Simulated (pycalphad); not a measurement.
## Effect of Al content in Sn-Al

Computed with pycalphad from the COST 507 light-alloy database (1999), at 1 atm. The data set is of 1999 and partly superseded. Amounts are mole fractions of atoms.

Q: One of these alloys has its liquidus at 713 K, its solidus at 502 K, and holds bct (Sn) 0.84, fcc 0.16 at 360 K. Which?
A) Sn-16.35Al (at.%)
B) Sn-8.18Al (at.%)
C) Sn-32.7Al (at.%)

A: A, Sn-16.35Al (at.%). The others: Sn-8.18Al (at.%), liquidus 634, solidus 502; Sn-32.7Al (at.%), liquidus 798, solidus 502
